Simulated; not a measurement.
## Habitual settings against a tight run: SiS₂ (P1, 6 atoms in the cell)

Self-consistent single point.

```yaml
crystal:
  lattice:
    - [-2.87469, 4.91045, 2.77435]
    - [2.87469, -4.91045, 2.77435]
    - [2.87469, 4.91045, -2.77435]
  atoms:
    - { symbol: Si, position: [0.75764, 0.75956, 0.01034] }
    - { symbol: Si, position: [0.24738, 0.25183, 0.00768] }
    - { symbol: S, position: [0.89662, 0.81456, 0.68336] }
    - { symbol: S, position: [0.10936, 0.18832, 0.31565] }
    - { symbol: S, position: [0.60706, 0.29659, 0.90663] }
    - { symbol: S, position: [0.38194, 0.68914, 0.07634] }
```

Computed with LDA (PW92), PAW files made with PBE (plane waves).

Base settings: basis.ecutwfc = 420 eV; kpoints.mp_grid.grid = 5 6 5; hamiltonian.xc = lda; hamiltonian.pseudopotentials = {kind: paw} (the program's default PAW files); scf.occupations.method = fixed.

Tight run (finer mesh or higher cutoff; not a proven limit): basis.ecutwfc: 420 eV → 590 eV; kpoints.mp_grid.grid: 5 6 5 → 7 9 7; scf.convergence.dr2_threshold: default (1e-07 eV) → 1e-09 eV. It gave top of the valence band (on the code's own zero) 2.18 eV; gap on the k-point mesh 2.75 eV; pressure 0.40 GPa; largest force (vector length) 1.770 eV/Å.

Quick runs, as changes from the base:
- A: the base itself
- B: basis.ecutwfc: 420 eV → 335 eV; kpoints.mp_grid.grid: 5 6 5 → 2 2 2; hamiltonian.xc: lda → pbesol; scf.occupations.method: fixed → cold; scf.occupations.width: default → 0.5 eV; width narrowed by the program to 0.3840 eV [PBEsol]
- C: basis.ecutwfc: 420 eV → 335 eV; kpoints.mp_grid.grid: 5 6 5 → 6 6 6
- D: basis.ecutwfc: 420 eV → 250 eV; kpoints.mp_grid.grid: 5 6 5 → 3 3 3; scf.occupations.method: fixed → fermi_dirac; scf.occupations.width: default → 0.5 eV
- E: basis.ecutwfc: 420 eV → 210 eV; kpoints.mp_grid.grid: 5 6 5 → 4 4 4; kpoints.mp_grid.shift: default → 0.5 0.5 0.5
- F: kpoints.mp_grid.grid: 5 6 5 → 4 4 4; hamiltonian.xc: lda → b3lyp [B3LYP]
- G: kpoints.mp_grid.grid: 5 6 5 → 2 2 2; hamiltonian.xc: lda → hse06 [HSE06]

Energies are extrapolated to zero smearing width, which holds to low order in the width alone.

Dashes: energy of B, F, G, another energy zero; count of F, G, another kind of functional, whose work the count does not hold.

Gaps are read on each run's own mesh, which may miss the band edges.

† marks runs with another functional, U, potentials or spin treatment: their distance from the tight run is not a convergence error alone.

The count of work is k-points × plane waves × bands × iterations; it is no time. 

Pressures in the table are the program's without its Pulay estimate, at a fixed set of plane waves; the tight run's value above holds the estimate.

The starting cell comes from a database of computed structures (which also holds hypothetical and non-ambient phases and stackings), without a prior relaxation at this level. Its atoms were displaced at random from the sites of space group no. 72. In the base run, forces exceed 1 eV/Å.

```
run  energy less tight (meV/atom)  pressure less tight (GPa)  largest miss in a force vector (eV/Å)  gap on the mesh less tight (eV)  count of work / tight
---  ----------------------------  -------------------------  -------------------------------------  -------------------------------  ---------------------
A                             1.2                      -0.01                                  0.001                            0.011                   0.17
B†                              –                       1.50                                  0.275                            0.278                  0.015
C                             6.7                      -0.28                                  0.001                            0.023                   0.17
D                           118.9                      -2.64                                  0.095                            0.096                  0.018
E                           296.0                      -6.51                                  0.083                            0.027                  0.025
F†                              –                       2.93                                  0.123                            1.734                      –
G†                              –                       1.50                                  0.154                            1.496                      –
```

Among the runs at the tight run's level, the energy misses run from 1.2 to 296.0 meV/atom.

Left out of this page: 1 run of the series outside the window shown, repeating another row's setting, or not comparable.

Keys are those of the program.
